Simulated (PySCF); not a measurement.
Gas-phase reaction: 3 H3SiOH + 6 SiH ⇌ 3 Si2H6 + Si3O3

Energies from PySCF, thermal terms from the rigid-rotor harmonic-oscillator model, ideal gas at 1 bar. † marks an energy on the PBE0/def2-TZVP geometry and frequencies; other levels use their own. MP2 and CCSD(T) freeze the core. 6-31G* has spherical d functions here. Open shells (unrestricted): SiH (multiplicity 2, electronic degeneracy 4); the rest are closed-shell singlets. Spin-orbit splitting is ignored; it lowers the true energy and changes the entropy of SiH. B3LYP is the form with VWN-RPA correlation. H3SiOH, Si3O3: computed as isolated molecules; such fragments, hydroxides, amides, oligomers or adducts are transient or little studied in the gas. MP2 isn't extrapolated to the basis-set limit; its ΔH°(298 K) is -1850.4 kJ in def2-SVP and -1944.1 kJ in def2-TZVPP. CCSD(T) isn't extrapolated to the basis-set limit; its ΔH°(298 K) is -1782.9 kJ in def2-SVP and -1862.0 kJ in def2-TZVPP. The harmonic model lacks anharmonicity and excited electronic states, which grow with temperature; levels with a mode under 35 cm⁻¹ are left out. Internal rotation in H3SiOH, Si2H6 is treated as a harmonic vibration of one conformer, which makes the entropy rough. Soft modes under 120 cm⁻¹ make the harmonic entropy rough for Si3O3.

| level | ΔE electronic, kJ | ΔH°(298 K), kJ | ΔS°(298 K), J/K | ΔG°(2500 K), kJ |
|---|---|---|---|---|
| B3LYP/6-31G* | -1882 | -1857 | -810 | 63 |
| CCSD(T)/def2-SVP† | -1805 | -1783 | -811 | 139 |
| HF/6-31G* | -1572 | -1546 | -825 | 428 |
| HF/def2-TZVP† | -1570 | -1547 | -811 | 375 |
| MP2/def2-TZVPP† | -1966 | -1944 | -811 | -22 |
| PBE/def2-TZVP† | -1938 | -1916 | -811 | 7 |
| PBE0/def2-TZVP | -1933 | -1911 | -811 | 11 |
| r2SCAN/def2-TZVP† | -1981 | -1959 | -811 | -37 |
| LDA/def2-TZVP† | -2195 | -2173 | -811 | -251 |
| ωB97X-V/def2-TZVP† | -2000 | -1978 | -811 | -56 |
ΔH° is lowest at LDA/def2-TZVP† and highest at HF/6-31G*. No reference value is set beside these.
